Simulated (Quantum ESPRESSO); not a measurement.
# Collinear magnetic orders of Cr3Fe5 with Quantum ESPRESSO

Wanted: the moments of Cr3Fe5 and the energy of each order that was tried.

Program: Quantum ESPRESSO 7.5. Level of theory: PBE; plane waves with GBRV 1.5 PBE potentials, no spin-orbit coupling. Results are calculated unless marked as measured.

### 1. Starting point

Symmetry: Pmm2, No. 25, orthorhombic system. The conventional cell has a = 2.873 Å, b = 5.746 Å, c = 5.746 Å, α = 90.00°, β = 90.00°, γ = 90.00°. Nearest to Fe lie 6 Fe at 2.49 Å and 2 Cr at 2.49 Å. Nearest to Fe lie 4 Fe at 2.49 Å and 4 Cr at 2.49 Å. Nearest to Cr lie 6 Fe at 2.49 Å and 2 Cr at 2.49 Å. Fe has 4 Cr at 2.49 Å and 4 Fe at 2.49 Å nearest. Nearest to Cr lie 4 Cr at 2.49 Å and 4 Fe at 2.49 Å. Nearest to Fe lie 4 Cr at 2.49 Å and 4 Fe at 2.49 Å. Farther neighbours are not listed.

Structure file:

```cif
data_structure
_symmetry_space_group_name_H-M 'Pmm2'
_symmetry_Int_Tables_number 25
_cell_length_a 2.8731
_cell_length_b 5.7462
_cell_length_c 5.7462
_cell_angle_alpha 90.000
_cell_angle_beta 90.000
_cell_angle_gamma 90.000
_cell_volume 94.87
loop_
_atom_site_label
_atom_site_type_symbol
_atom_site_symmetry_multiplicity
_atom_site_Wyckoff_symbol
_atom_site_fract_x
_atom_site_fract_y
_atom_site_fract_z
_atom_site_occupancy
Fe1 Fe 2 g 0.00000 0.75000 0.00000 1
Fe2 Fe 1 c 0.50000 0.00000 0.25000 1
Cr1 Cr 2 g 0.00000 0.75000 0.50000 1
Fe3 Fe 1 c 0.50000 0.00000 0.75000 1
Cr2 Cr 1 d 0.50000 0.50000 0.25000 1
Fe4 Fe 1 d 0.50000 0.50000 0.75000 1
```

The cell was typed by rule, not taken from a database of measured structures.

### 2. Start 1: ferro ++++++++

The signs are those of the starting moments on the seeded atoms, the atoms that are given a moment.

Contents of pw.in:

```
&CONTROL
  calculation = 'scf'
  prefix = 'pwscf'
  outdir = './tmp'
  pseudo_dir = './pseudo'
  disk_io = 'nowf'
/
&SYSTEM
  ibrav = 0
  celldm(1) = 8
  nat = 8
  ntyp = 2
  ecutwfc = 40
  ecutrho = 280
  nbnd = 86
  occupations = 'smearing'
  smearing = 'fd'
  degauss = 0.00367493
  nspin = 2
  starting_magnetization(1) = 0.1562
  starting_magnetization(2) = 0.2143
/
&ELECTRONS
  conv_thr = 1.6d-08
  electron_maxstep = 150
  mixing_beta = 0.3
/
ATOMIC_SPECIES
Fe     55.8450 fe_pbe_v1.5.uspp.F.UPF
Cr     51.9961 cr_pbe_v1.5.uspp.F.UPF
CELL_PARAMETERS alat
   1.3573548429539    0.0000000000000    0.0000000000000
   0.0000000000000    1.3573548429539    0.0000000000000
   0.0000000000000    0.0000000000000    0.6786774214769
ATOMIC_POSITIONS crystal
Fe      0.0000000000    0.0000000000    0.0000000000
Fe      0.2500000000    0.2500000000    0.5000000000
Cr      0.0000000000    0.5000000000    0.0000000000
Fe      0.2500000000    0.7500000000    0.5000000000
Fe      0.5000000000    0.0000000000    0.0000000000
Cr      0.7500000000    0.2500000000    0.5000000000
Cr      0.5000000000    0.5000000000    0.0000000000
Fe      0.7500000000    0.7500000000    0.5000000000
K_POINTS automatic
6 6 11 0 0 0
```

The run is started by

```
$ OMP_NUM_THREADS=1 mpirun -n 4 pw.x -nk 4 -in pw.in > pw.out
```

The log of the run:

```text
Program PWSCF v.7.5 starts

     Message from routine setup:
     using ibrav=0 with symmetry is DISCOURAGED, use correct ibrav instead

     K-points division:     npool     =       4
     Subspace diagonalization in iterative solution of the eigenvalue problem:

     G-vector sticks info
     --------------------
     sticks:   dense  smooth     PW     G-vecs:    dense   smooth      PW
     Sum        2617    1489    457                50733    21845    3645

     Using Slab Decomposition

     bravais-lattice index     =            0
     lattice parameter (alat)  =       8.0000  a.u.
     unit-cell volume          =     640.2066 (a.u.)^3
     number of atoms/cell      =            8
     number of atomic types    =            2
     number of electrons       =       122.00
     number of Kohn-Sham states=           86
     kinetic-energy cutoff     =      40.0000  Ry
     charge density cutoff     =     280.0000  Ry
     scf convergence threshold =      1.6E-08
     mixing beta               =       0.3000
     number of iterations used =            8  plain     mixing
     Exchange-correlation=  SLA  PW   PBX  PBC
                           (   1   4   3   4   0   0   0)

     celldm(1)=   8.000000  celldm(2)=   0.000000  celldm(3)=   0.000000
     celldm(4)=   0.000000  celldm(5)=   0.000000  celldm(6)=   0.000000

     crystal axes: (cart. coord. in units of alat)
               a(1) = (   1.357355   0.000000   0.000000 )
               a(2) = (   0.000000   1.357355   0.000000 )
               a(3) = (   0.000000   0.000000   0.678677 )

     reciprocal axes: (cart. coord. in units 2 pi/alat)
               b(1) = (  0.736727  0.000000  0.000000 )
               b(2) = (  0.000000  0.736727  0.000000 )
               b(3) = (  0.000000  0.000000  1.473454 )

     PseudoPot. # 1 for Fe read from file:
     fe_pbe_v1.5.uspp.F.UPF
     Pseudo is Ultrasoft + core correction, Zval = 16.0
     Generated by new atomic code, or converted to UPF format
     Using radial grid of  861 points,  6 beta functions with:
                l(1) =   0
                l(2) =   0
                l(3) =   1
                l(4) =   1
                l(5) =   2
                l(6) =   2
     Q(r) pseudized with  8 coefficients,  rinner =    1.000   1.000   1.000
                                                       1.000   1.000

     PseudoPot. # 2 for Cr read from file:
     cr_pbe_v1.5.uspp.F.UPF
     Pseudo is Ultrasoft + core correction, Zval = 14.0
     Generated by new atomic code, or converted to UPF format
     Using radial grid of  857 points,  6 beta functions with:
                l(1) =   0
                l(2) =   0
                l(3) =   1
                l(4) =   1
                l(5) =   2
                l(6) =   2
     Q(r) pseudized with  8 coefficients,  rinner =    0.950   0.950   0.950
                                                       0.950   0.950

     atomic species   valence    mass     pseudopotential
     Fe               16.00    55.84500     Fe( 1.00)
     Cr               14.00    51.99610     Cr( 1.00)

     Starting magnetic structure
     atomic species   magnetization
     Fe              0.156
     Cr              0.214

      4 Sym. Ops. (no inversion) found ( 2 have fractional translation)

   Cartesian axes

     site n.     atom                  positions (alat units)
         1        Fe     tau(   1) = (   0.0000000   0.0000000   0.0000000  )
         2        Fe     tau(   2) = (   0.3393387   0.3393387   0.3393387  )
         3        Cr     tau(   3) = (   0.0000000   0.6786774   0.0000000  )
         4        Fe     tau(   4) = (   0.3393387   1.0180161   0.3393387  )
         5        Fe     tau(   5) = (   0.6786774   0.0000000   0.0000000  )
         6        Cr     tau(   6) = (   1.0180161   0.3393387   0.3393387  )
         7        Cr     tau(   7) = (   0.6786774   0.6786774   0.0000000  )
         8        Fe     tau(   8) = (   1.0180161   1.0180161   0.3393387  )

     number of k points=    96  Fermi-Dirac smearing, width (Ry)=  0.0037
                       cart. coord. in units 2pi/alat
        k(    1) = (   0.0000000   0.0000000   0.0000000), wk =   0.0025253
        k(    2) = (   0.0000000   0.0000000   0.1339504), wk =   0.0050505
        k(    3) = (   0.0000000   0.0000000   0.2679007), wk =   0.0050505
        k(    4) = (   0.0000000   0.0000000   0.4018511), wk =   0.0050505
        k(    5) = (   0.0000000   0.0000000   0.5358015), wk =   0.0050505
        [... 91 further k-points ...]

     Dense  grid:    50733 G-vectors     FFT dimensions: (  60,  60,  30)

     Smooth grid:    21845 G-vectors     FFT dimensions: (  48,  45,  24)

     Check: negative core charge=   -0.000049
     Generating pointlists ...
     new r_m :   0.2424 (alat units)  1.9396 (a.u.) for type    1
     new r_m :   0.2424 (alat units)  1.9396 (a.u.) for type    2

     Initial potential from superposition of free atoms

     starting charge     113.9999, renormalised to     122.0000

     negative rho (up, down):  3.688E-03 2.385E-03
     Starting wfcs are   95 randomized atomic wfcs

     Self-consistent Calculation

     iteration #  1     ecut=    40.00 Ry     beta= 0.30
     Davidson diagonalization with overlap
     ethr =  1.00E-02,  avg # of iterations =  3.2

     negative rho (up, down):  3.277E-03 3.228E-03

     total energy              =   -1772.35347314 Ry
     estimated scf accuracy    <      24.12841922 Ry

     total magnetization       =    10.24 Bohr mag/cell
     absolute magnetization    =    10.30 Bohr mag/cell

     iteration #  2     ecut=    40.00 Ry     beta= 0.30
     Davidson diagonalization with overlap
     ethr =  1.00E-02,  avg # of iterations =  2.5

     negative rho (up, down):  3.639E-03 3.589E-03

     total energy              =   -1770.91864967 Ry
     estimated scf accuracy    <      90.15508216 Ry

     total magnetization       =     1.45 Bohr mag/cell
     absolute magnetization    =     1.81 Bohr mag/cell

     iteration #  3     ecut=    40.00 Ry     beta= 0.30
     Davidson diagonalization with overlap
     ethr =  1.00E-02,  avg # of iterations =  2.0

     negative rho (up, down):  2.683E-03 3.578E-03

     total energy              =   -1775.75119182 Ry
     estimated scf accuracy    <      32.34732200 Ry

     total magnetization       =    12.10 Bohr mag/cell
     absolute magnetization    =    12.29 Bohr mag/cell

     [... further iterations left out ...]

     iteration # 34     ecut=    40.00 Ry     beta= 0.30
     Davidson diagonalization with overlap
     ethr =  2.45E-10,  avg # of iterations =  1.0

     negative rho (up, down):  3.398E-03 2.632E-03

     total energy              =   -1778.17244867 Ry
     estimated scf accuracy    <       0.00000019 Ry

     total magnetization       =    10.27 Bohr mag/cell
     absolute magnetization    =    13.61 Bohr mag/cell

     iteration # 35     ecut=    40.00 Ry     beta= 0.30
     Davidson diagonalization with overlap
     ethr =  1.54E-10,  avg # of iterations =  1.3

     negative rho (up, down):  3.397E-03 2.633E-03

     total energy              =   -1778.17244875 Ry
     estimated scf accuracy    <       0.00000031 Ry

     total magnetization       =    10.27 Bohr mag/cell
     absolute magnetization    =    13.62 Bohr mag/cell

     iteration # 36     ecut=    40.00 Ry     beta= 0.30
     Davidson diagonalization with overlap
     ethr =  1.54E-10,  avg # of iterations =  1.0

     negative rho (up, down):  3.397E-03 2.633E-03

     total energy              =   -1778.17244879 Ry
     estimated scf accuracy    <       0.00000002 Ry

     total magnetization       =    10.27 Bohr mag/cell
     absolute magnetization    =    13.62 Bohr mag/cell

     iteration # 37     ecut=    40.00 Ry     beta= 0.30
     Davidson diagonalization with overlap
     ethr =  1.36E-11,  avg # of iterations =  2.0

     negative rho (up, down):  3.397E-03 2.633E-03

     Magnetic moment per site  (integrated on atomic sphere of radius R)
     atom   1 (R=0.242)  charge= 14.4445  magn=  2.4314
     atom   2 (R=0.242)  charge= 14.4572  magn=  2.2895
     atom   3 (R=0.242)  charge= 12.1777  magn= -0.5886
     atom   4 (R=0.242)  charge= 14.4556  magn=  2.2628
     atom   5 (R=0.242)  charge= 14.4445  magn=  2.4314
     atom   6 (R=0.242)  charge= 12.1994  magn=  0.1783
     atom   7 (R=0.242)  charge= 12.1777  magn= -0.5886
     atom   8 (R=0.242)  charge= 14.4587  magn=  2.2185

     End of self-consistent calculation

     Number of k-points >= 100: set verbosity='high' to print the bands.

     the Fermi energy is    18.0808 ev

!    total energy              =   -1778.17244880 Ry
     estimated scf accuracy    <          8.0E-09 Ry
     smearing contrib. (-TS)   =      -0.00445736 Ry
     internal energy E=F+TS    =   -1778.16799144 Ry

     The total energy is F=E-TS. E is the sum of the following terms:
     one-electron contribution =    -770.66477321 Ry
     hartree contribution      =     454.08009559 Ry
     xc contribution           =    -213.21074281 Ry
     ewald contribution        =   -1248.37257100 Ry

     total magnetization       =    10.27 Bohr mag/cell
     absolute magnetization    =    13.62 Bohr mag/cell

     convergence has been achieved in  37 iterations

=------------------------------------------------------------------------------=
   JOB DONE.
=------------------------------------------------------------------------------=
```

The job ended after 26 min (4 MPI ranks of Intel Xeon at 2.50GHz (Skylake/Cascade Lake), shared host; peak memory 1.2 GiB; 1.7 h of CPU time).

Spin moment in the atom's sphere by atom:

```
atom  spin moment in the atom's sphere (μB)
 Fe1                                   2.43
 Fe2                                   2.29
 Cr3                                  -0.59
 Fe4                                   2.26
 Fe5                                   2.43
 Cr6                                   0.18
 Cr7                                  -0.59
 Fe8                                   2.22
```

This step gave:

```yaml
smearing_term_ts: 0.06065 eV
magnetization: 10.27 μB
absolute_magnetization: 13.62 μB
final_state: ferrimagnetic
```

The typed signs were not kept.

Spin density in the ab plane at fractional z = 0.000, with atoms of Fe and Cr within 0.2 Å of it.

Values in e/Å³, 16 rows by 16 columns, each cell a mean:
```
 3.5  1.2  0.2  0.0  0.0  0.1  0.5  2.2  3.6  1.3  0.2  0.0  0.0  0.1  0.5  2.3
 0.7  0.3  0.0  0.0  0.0  0.0  0.1  0.5  0.7  0.3  0.0  0.0  0.0  0.0  0.1  0.5
 0.1  0.0  0.0  0.0  0.0  0.0  0.0  0.1  0.1  0.0  0.0  0.0  0.0  0.0  0.0  0.1
 0.0  0.0  0.0  0.0  0.0  0.0  0.0  0.0  0.0  0.0  0.0  0.0  0.0  0.0  0.0  0.0
 0.0  0.0  0.0  0.0  0.0  0.0  0.0  0.0  0.0  0.0  0.0  0.0  0.0  0.0  0.0  0.0
-0.1 -0.1  0.0  0.0  0.0  0.0 -0.1 -0.1 -0.1 -0.1  0.0  0.0  0.0  0.0  0.0 -0.1
-0.3 -0.2 -0.1  0.0  0.0  0.0 -0.1 -0.3 -0.3 -0.1  0.0  0.0  0.0  0.0 -0.1 -0.2
-0.6 -0.3 -0.1  0.0  0.0  0.0 -0.1 -0.5 -0.6 -0.1  0.0  0.0  0.0  0.0 -0.1 -0.4
-0.5 -0.1  0.0  0.0  0.0  0.0 -0.1 -0.3 -0.6 -0.3 -0.1  0.0  0.0  0.0 -0.1 -0.6
-0.1 -0.1  0.0  0.0  0.0  0.0 -0.1 -0.1 -0.1 -0.1  0.0  0.0  0.0  0.0 -0.1 -0.1
 0.0  0.0  0.0  0.0  0.0  0.0  0.0  0.0  0.0  0.0  0.0  0.0  0.0  0.0  0.0  0.0
 0.0  0.0  0.0  0.0  0.0  0.0  0.0  0.0  0.0  0.0  0.0  0.0  0.0  0.0  0.0  0.0
 0.0  0.0  0.0  0.0  0.0  0.0  0.0  0.0  0.0  0.0  0.0  0.0  0.0  0.0  0.0  0.0
 0.3  0.1  0.0  0.0  0.0  0.0  0.0  0.2  0.3  0.1  0.0  0.0  0.0  0.0  0.1  0.2
 2.0  0.6  0.1  0.0  0.0  0.0  0.3  1.2  2.0  0.6  0.1  0.0  0.0  0.0  0.3  1.2
 5.0  2.1  0.3  0.0  0.0  0.1  0.8  3.7  5.0  2.0  0.3  0.0  0.0  0.1  0.8  3.6
```
Columns run along a (5.7 Å), rows up along b (5.7 Å). Atoms in or near the plane, at fractional coordinates: Fe at (0.00, 0.00), Cr at (0.00, 0.50), Fe at (0.50, 0.00), Cr at (0.50, 0.50).

Valence density in the ab plane at fractional z = 0.000, with atoms of Fe and Cr within 0.2 Å of it. It is the smooth field of the valence electrons, not physical close to the nuclei.

Ten steps, logarithmic in the rise over the least value, from '0' (0 e/Å³) to '9' (22 e/Å³), each cell a mean:
```
9730015997300159
5410002554100025
1000000110000001
0000000000000000
0000000000000000
3200001332000013
7620004776200047
7730015877300158
8730015887300158
5410002554100025
1000000111000001
0000000000000000
0000000000000000
3200001332000013
8620004786200147
9830015998300159
```
Columns run along a (5.7 Å), rows up along b (5.7 Å). Atoms in or near the plane, at fractional coordinates: Fe at (0.00, 0.00), Cr at (0.00, 0.50), Fe at (0.50, 0.00), Cr at (0.50, 0.50).

(Part 1 of 2 ends here.)

[Logs and program files are shortened in this print: banners, set-up blocks, solver, clock and traceback lines can be left out without a mark of their own.]

[Logs are printed without paths, hosts, clocks, repeated set-up lines and the standing remarks that a program may print on its own settings, such as how far it seeks lower states.]

[Hosts, paths, dates, database ids (printed as entryN), source tags and the programs' standing remarks are cut or masked in the printed files.]

[Where a cell is said to come from a database of computed structures, the database is the Materials Project.]
